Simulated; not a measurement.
**Relaxing random alloy of the zinc-blende GaP-InP line, x = 0.75 (64 atoms)**

How does random alloy of the zinc-blende GaP-InP line, x = 0.75 (64 atoms) relax, and what do bonds, charges and levels look like afterwards?

Method: Kohn-Sham DFT, PBE, PAW (set soft_2), plane waves.

This is a report of a sequence of runs, with most program output left out.

### 1. The starting structure

The cell holds 64 atoms: 8 Ga, 32 P and 24 In. Its edges and angles: a = 11.695 Å, b = 11.695 Å, c = 11.695 Å, α = 90.0°, β = 90.0°, γ = 90.0°. It derives from GaP (zinc-blende GaP-InP) and InP, repeated 2×2×2. Zinc-blende GaP-InP: 64 atoms, 24 of 32 Ga sites given to In at random, cell and internal coordinates interpolated linearly between the end members (Vegard's rule); not relaxed, displaced by a Gaussian of 0.02 Å. Lattice constants are starting values near those of PBE.

What the set-up can't give: The host structure and its lattice constant were typed by rule, without a check against the phase diagram. Only the Γ point is sampled in the main run, in a cell whose shortest periodic width is 12 Å.

### 2. Single point at the start

The forces at the start show how far the geometry lies from a minimum of this functional.

input.yaml reads:

```yaml
crystal:
  lattice:
    - [11.695, 0.0, 0.0]
    - [0.0, 11.695, 0.0]
    - [0.0, 0.0, 11.695]
  atoms:
    - { symbol: Ga, position: [0.00278, 0.99895, 0.9991] }
    - { symbol: P, position: [0.12317, 0.12648, 0.12106] }
    - { symbol: In, position: [0.00298, 0.2487, 0.25055] }
    - { symbol: P, position: [0.12457, 0.3775, 0.37148] }
    - { symbol: In, position: [0.24945, 0.99934, 0.25194] }
    - { symbol: P, position: [0.37312, 0.12471, 0.3735] }
    - { symbol: Ga, position: [0.25007, 0.251, 0.99812] }
    - { symbol: P, position: [0.37696, 0.37654, 0.12586] }
[... 52 atom lines left out ...]
    - { symbol: In, position: [0.74782, 0.50054, 0.75086] }
    - { symbol: P, position: [0.87721, 0.62481, 0.87394] }
    - { symbol: In, position: [0.75096, 0.75041, 0.50048] }
    - { symbol: P, position: [0.87487, 0.87698, 0.62563] }
kpoints:
  mp_grid: { grid: [1, 1, 1] }
hamiltonian:
  xc: pbe
scf:
  occupations: { method: fermi_dirac, width: 0.025 }
output:
  forces: true
```

On the command line:

```bash
dft run input.yaml --threads 4 --pin off --max-ram 8192MiB --backend cpu --events-out ev --progress --plain --runs-dir out
```

Run time: 12 s. Hardware: 4 threads of Arm Neoverse V2, shared host; peak memory 1.9 GiB; 47 s of CPU time.

Numbers from this run:

| Quantity | Value |
| --- | --- |
| free energy | -188805.1780 eV |
| free energy per atom | -2950.0809 eV/atom |
| SCF cycles | 8 |
| r.m.s. force component | 0.4704 eV/Å |
| longest force | 1.617 eV/Å |
| Fermi energy | 6.85 eV |

The r.m.s. force component of 0.47 eV/Å sets the starting point.

Length of the force by element:

```csv
element,coordination,atoms,mean length of the force (eV/Å),spread,least,most
Ga,all,8,0.194,0.105,0.0452,0.342
In,all,24,0.334,0.170,0.0924,0.789
P,all,32,1.02,0.417,0.185,1.62
```

### 3. Cell and atoms relaxed

The cell is relaxed with the atoms, since the starting lattice needn't suit this functional.

Edit input.yaml of step 2 so:

```diff
@@ -15 +15,5 @@
   forces: true
+relax:
+  f_tol: 0.04
+  max_steps: 150
+  cell: {}
```

It took 63 s on 4 threads; peak memory 1.9 GiB.

Step by step:

```csv
step,energy less that of the first step (eV),largest force component (eV/Å),pressure (GPa),volume (Å³)
1,0.0000,1.4885,0.79,1599.56
2,-2.5431,0.1689,-0.72,1618.00
3,-2.6222,0.0611,0.08,1597.45
4,-2.6253,0.0071,0.00,1599.44
5*,-2.6257,0.0071,0.00,1599.44
```

Relaxation steps marked * repeat the geometry before them on a plane-wave basis chosen anew for their cell, so energy and pressure can jump there.

```csv
cell as run,before,after,change
a (Å),11.695,11.705,+0.1 %
b (Å),11.695,11.692,-0.0 %
c (Å),11.695,11.687,-0.1 %
α (°),90.00,90.02,+0.0 %
volume (Å³/atom),24.99,24.99,-0.0 %
```

The atoms that moved most (Å, as changes of fractional coordinates times the final cell):

```csv
atom,dx,dy,dz,length
P50,-0.197,-0.010,-0.041,0.202
P26,0.153,-0.075,0.099,0.198
P8,-0.059,-0.033,-0.183,0.195
P56,0.191,-0.004,-0.030,0.193
P52,-0.134,-0.092,-0.102,0.192
P14,-0.185,-0.010,0.011,0.185
P46,0.106,-0.081,0.122,0.181
P18,-0.070,0.137,0.090,0.179
```

The relaxation changed the energy by -41.0 meV/atom, and atoms moved by 0.11 Å r.m.s., 0.20 Å at most.

### 4. Local order after relaxation

Bonds before and after, by the cutoffs listed below:

```csv
pair,bonds before,bonds after,mean before (Å),mean after (Å),spread before (Å),spread after (Å)
P-In,96,96,2.531,2.573,0.027,0.014
P-Ga,32,32,2.535,2.417,0.026,0.015
```

Density 4.47 g/cm³, 24.99 Å³ an atom.

Pair distribution functions g(r), in bins of 0.2 Å:

```csv
r (Å),total,P-P,P-In,P-Ga,In-In,In-Ga,Ga-Ga
2.30,0.22,0.00,0.00,1.76,0.00,0.00,0.00
2.50,5.88,0.00,11.75,11.80,0.00,0.00,0.00
2.70,0.09,0.00,0.24,0.00,0.00,0.00,0.00
2.90,0.00,0.00,0.00,0.00,0.00,0.00,0.00
3.10,0.00,0.00,0.00,0.00,0.00,0.00,0.00
3.30,0.00,0.00,0.00,0.00,0.00,0.00,0.00
3.50,0.00,0.00,0.00,0.00,0.00,0.00,0.00
3.70,0.00,0.00,0.00,0.00,0.00,0.00,0.00
3.90,0.83,3.15,0.00,0.00,0.00,0.42,0.00
4.10,4.47,5.92,0.00,0.00,10.59,14.10,12.07
4.30,1.67,4.88,0.00,0.00,2.96,0.37,0.00
4.50,0.02,0.06,0.00,0.00,0.00,0.00,0.00
4.70,1.65,0.00,3.51,2.68,0.00,0.00,0.00
4.90,3.04,0.00,5.92,6.56,0.00,0.00,0.00
5.10,0.39,0.00,0.75,0.89,0.00,0.00,0.00
5.30,0.00,0.00,0.00,0.00,0.00,0.00,0.00
5.50,0.01,0.04,0.00,0.00,0.00,0.00,0.00
5.70,0.52,0.94,0.00,0.00,1.14,1.21,0.59
5.90,1.16,2.30,0.00,0.00,2.30,2.29,2.90
6.10,0.26,0.20,0.26,0.79,0.06,0.00,0.00
6.30,1.43,0.00,2.79,3.10,0.00,0.00,0.00
6.50,1.31,0.00,2.82,2.04,0.00,0.00,0.00
6.70,0.00,0.00,0.00,0.00,0.00,0.00,0.00
6.90,0.21,0.85,0.00,0.00,0.00,0.00,0.00
7.10,2.94,5.08,0.00,0.00,6.69,6.59,7.04
7.30,1.50,3.18,0.12,0.00,2.70,2.46,3.04
7.50,1.55,0.20,2.89,3.29,0.00,0.00,0.00
7.70,1.18,0.00,2.44,2.15,0.00,0.00,0.00
```

Bonds by pair of elements; cutoffs follow the first minimum of g(r), held within bounds set by covalent radii, and pairs that aren't listed don't count as bonded:

```csv
pair A-B,cutoff (Å),bonds,mean length (Å),spread (Å),shortest (Å),B about A,A about B
P-In,2.98,96,2.57,0.014,2.54,3,4
P-Ga,2.88,32,2.42,0.015,2.39,1,4
```

How many atoms have how many bonded neighbours:

```csv
element,mean,4
Ga,4,8
In,4,24
P,4,32
```

Bond angles, per cent of each kind in bins of 5°:

```csv
angle (°),P-In-P,In-P-In,Ga-P-In,P-Ga-P,Ga-P-Ga
100–105,0.0,11.3,0.0,0.0,0.0
105–110,60.4,70.8,32.9,66.7,0.0
110–115,38.2,17.9,67.1,33.3,90.0
115–120,1.4,0.0,0.0,0.0,10.0
```

Bond angles (no mean is given where the spread exceeds 20°):

```csv
angle,count,mean (°),spread (°)
P-In-P,144,110,2.1
In-P-In,106,108,2.2
Ga-P-In,76,111,2
P-Ga-P,48,110,1.8
Ga-P-Ga,10,114,0.9
```

Rings of the network by King's shortest-path rule, up to 12 atoms, one path for each pair of neighbours; H, halogens, alkali and alkaline-earth atoms are left out, and the last column divides by all other atoms, bonded or not:

```csv
ring size (atoms),rings,per network atom
6,128,2
```

First main peaks of g(r), for some of the pairs, lie near 4.19 Å (P-P), 2.57 Å (P-In), 2.42 Å (P-Ga), 4.16 Å (In-In), 4.11 Å (In-Ga) and 4.06 Å (Ga-Ga). With the cutoffs above, all Ga atoms have 4, all In atoms have 4 and all P atoms have 4 bonded neighbours. The P-In-P angle averages 110° with a spread of 2°. All rings counted have 6 atoms.

### 5. Single point at the relaxed geometry

The electronic structure is read at the final geometry, in a run of its own.

input.yaml reads:

```yaml
crystal:
  lattice:
    - [11.70451, -0.00095, -0.0001]
    - [-0.00095, 11.69248, -0.00221]
    - [-0.0001, -0.00221, 11.68711]
  atoms:
    - { symbol: Ga, position: [0.0063, 0.00136, 0.99961] }
    - { symbol: P, position: [0.12825, 0.12652, 0.11038] }
    - { symbol: In, position: [0.00301, 0.24562, 0.24789] }
    - { symbol: P, position: [0.12743, 0.37472, 0.37355] }
    [... 54 atom lines left out ...]
    - { symbol: In, position: [0.49544, 0.74843, 0.75271] }
    - { symbol: P, position: [0.62516, 0.87527, 0.87527] }
    - { symbol: In, position: [0.74783, 0.50069, 0.75269] }
    - { symbol: P, position: [0.87685, 0.62695, 0.8754] }
    - { symbol: In, position: [0.75236, 0.75265, 0.49444] }
    - { symbol: P, position: [0.88239, 0.8802, 0.61749] }
kpoints:
  mp_grid: { grid: [1, 1, 1] }
hamiltonian:
  xc: pbe
scf:
  occupations: { method: fermi_dirac, width: 0.025 }
output:
  forces: true
  stress: true
  populations: true
  dos:
    method: { smearing: { sigma: 0.08 } }
    de: 0.05
    projected: { site_lists: { Ga: [Ga], In: [In], P: [P] } }
  eigenvalues: true
  write_density: true
  write_potential: true
  volumetric_format: npy
```

Run time: 24 s. Hardware: 4 threads; peak memory 1.9 GiB; 92 s of CPU time.

Numbers from this run:

```yaml
free_energy: -188807.8037 eV
free_energy_per_atom: -2950.1219 eV/atom
scf_cycles: 8
pressure: -0.0009661 GPa
r_m_s_force_component: 0.00212 eV/Å
longest_force: 0.00752 eV/Å
fermi_energy: 6.844 eV
spacing_of_highest_filled_and_lowest_empty_level: 0.5958 eV
spilling_of_the_projection: 0.002373
```

Löwdin charges by element (they lack the spilled electrons, 0.021 e an atom on average):

```csv
element,coordination,atoms,mean charge (e),spread,least,most
Ga,all,8,0.0858,0.0037,0.0817,0.0918
In,all,24,0.322,0.0033,0.315,0.329
P,all,32,-0.220,0.0485,-0.283,-0.156
```

Charge against the make-up of the first shell:

```csv
Ga neighbours of P,atoms,mean charge (e)
0,10,-0.282
1,12,-0.219
2,10,-0.159
```

Density of states as counts of states in windows of 1 eV (from the Fermi level), total and the larger projections:

```csv
from (eV),to (eV),total,P p,In p,In s,P s,Ga p
-10,-9,20.6,0.1,4.1,0.4,13.5,1.5
-9,-7,0.0,0.0,0.0,0.0,0.0,0.0
-7,-6,13.6,6.1,0.8,2.5,0.3,0.3
-6,-5,29.0,13.1,1.5,10.1,1.8,0.7
-5,-4,7.4,3.3,0.5,2.4,0.8,0.2
-4,-3,51.2,29.5,9.2,3.7,2.5,4.7
-3,-2,20.8,13.5,5.5,0.3,0.1,1.2
-2,-1,63.7,48.6,10.9,0.0,0.0,3.3
-1,0,6.2,5.6,0.4,0.0,0.0,0.1
0,1,3.6,0.2,0.3,1.2,1.3,0.1
1,2,18.8,3.2,4.2,3.5,3.2,1.5
2,3,47.1,11.1,11.7,8.9,5.6,3.6
3,4,18.9,6.4,5.8,2.6,0.1,1.4
```

Between -15 and -10 eV lie 363 more states.

The levels nearest the highest filled one (over half full), pooled over k-points and spins:

```csv
level less the highest filled one (eV),occupation
-0.848,2
-0.811,2
-0.798,2
-0.0122,2
-0.0068,2
0,2
0.596,0
1.28,0
1.34,0
1.38,0
1.40,0
1.75,0
```

Valence density in the ac plane at fractional y = 0.000, with atoms of Ga and In within 0.2 Å of it. It is the smooth field of the valence electrons, not physical close to the nuclei.

Ten steps, logarithmic in the rise over the least value, from '0' (0 e/Å³) to '9' (33 e/Å³), each cell a mean:
```
862100000000013566410000000000126
221100000000001233110000000000112
000000000000000000000000000000000
000001111100000000000001111100000
000001245310000000000013453200000
000001389721000000000025776310000
000001368521000000000014665210000
000001122110000000000012332100000
000000000000000000000000000000000
111100000000001111100000000000001
431100000000012454210000000000113
972100000000013677410000000000138
852100000000013566410000000000137
211000000000001232100000000000112
000000000000000000000000000000000
000000111100000000000001111100000
000001244321000000000013443210000
000001467631000000000024776310000
000001467531000000000014665210000
000001133210000000000012332100000
000000000000000000000000000000000
110000000000000111100000000000001
431100000000012454210000000000113
973100000000013676410000000000137
```
Columns run along a (11.7 Å), rows up along c (11.7 Å). Atoms in or near the plane, at fractional coordinates: Ga at (0.01, 0.00), In at (0.25, 0.25), Ga at (0.00, 0.50), Ga at (0.24, 0.75), In at (0.50, 0.00), In at (0.76, 0.25), In at (0.50, 0.50), In at (0.75, 0.75).

Electrostatic potential energy in the ac plane at fractional y = 0.000, with atoms of Ga and In within 0.2 Å of it. With pseudopotentials it is smooth inside the atoms' cores, unlike the true potential.

Ten even steps from '0' (-35 eV) to '9' (11 eV), each cell a mean:
```
445899999999983000279999999999854
567999999999987534689999999999976
999999999999999888999999999999999
999999888899999999999998778899999
999998644478999999999974113689999
999997444458999999999851000389999
999997544458999999999861000489999
999999766689999999999986445799999
999999999999999999999999888999999
889999999999998777899999999999988
457899999999986212489999999999864
445899999999973000168999999999744
445899999999983000279999999999754
568999999999997544689999999999876
999999999999999888999999999999999
999999877889999999999998778899999
999998521268999999999974113689999
999996200027999999999851000389999
999997200037999999999861000489999
999998643478999999999986435799999
999999988899999999999999889999999
889999999999998877899999999999998
456899999999985212489999999999864
445799999999972000169999999999744
```
Columns run along a (11.7 Å; values clipped at the 3rd and 97th percentile), rows up along c (11.7 Å). Atoms in or near the plane, at fractional coordinates: Ga at (0.01, 0.00), In at (0.25, 0.25), Ga at (0.00, 0.50), Ga at (0.24, 0.75), In at (0.50, 0.00), In at (0.76, 0.25), In at (0.50, 0.50), In at (0.75, 0.75).

Mean Löwdin charges: Ga +0.09, In +0.32, P -0.22 e. Charges this small depend on the projection, at times even in sign. The charge on P changes by +0.061 e for each Ga neighbour that takes the place of another kind, on average.

Local excerpt of 11 atoms (numbers count through the whole input) about P28, whose charge lies farthest from its element's mean; x, y, z are measured from there.

```csv
atom,x,y,z,distance (Å),bonds,Löwdin charge (e)
P28,0.00,0.00,0.00,0.00,4,-0.16
Ga13,1.37,1.34,-1.45,2.41,4,0.08
Ga1,-1.42,1.33,1.44,2.42,4,0.09
In27,-1.43,-1.56,-1.48,2.58,4,0.32
In23,1.44,-1.60,1.45,2.59,4,0.32
P14,2.73,2.76,-0.03,3.88,4,-0.16
P2,0.01,2.80,2.73,3.91,4,-0.16
P10,-0.03,2.60,-2.95,3.94,4,-0.16
P46,-2.86,2.71,0.08,3.94,4,-0.22
P32,2.79,-0.06,-2.82,3.97,4,-0.22
P56,-2.77,-0.13,2.88,3.99,4,-0.16
```

The column of bonds counts only the pairs P-In within 2.98 Å, P-Ga within 2.88 Å; other neighbours, such as metal atoms beside each other in a compound, aren't counted, and periodic images can show an atom twice.

### 6. K-mesh 2×2×2

Large cells are often run on few k-points; this run checks whether the reference had enough.

Edit input.yaml of step 5 so:

```diff
@@ -8,3 +8,3 @@
 kpoints:
-  mp_grid: { grid: [1, 1, 1] }
+  mp_grid: { grid: [2, 2, 2] }
 hamiltonian:
@@ -22,4 +22 @@
   eigenvalues: true
-  write_density: true
-  write_potential: true
-  volumetric_format: npy
```

Run time: 4.4 min. Hardware: 4 threads; peak memory 5.7 GiB.

The program notes that it cut back its work space to fit the memory limit.

Geometry and reference: those of the single point at the relaxed geometry.

Forces differ from those of the single point at the relaxed geometry by 6.2 meV/Å r.m.s.; the energy by -62 meV/atom, the pressure by -0.11 GPa and the gap by +0.016 eV. It took 4.4 min and 8 cycles; the reference's time can't be set against it, since the two runs asked for unlike analyses.

(Continued in part 2 of 2.)

[Logs are printed without paths, hosts, clocks, repeated set-up lines and the standing remarks that a program may print on its own settings, such as how far it seeks lower states.]

[Hosts, paths, dates, database ids (printed as entryN), source tags and the programs' standing remarks are cut or masked in the printed files.]
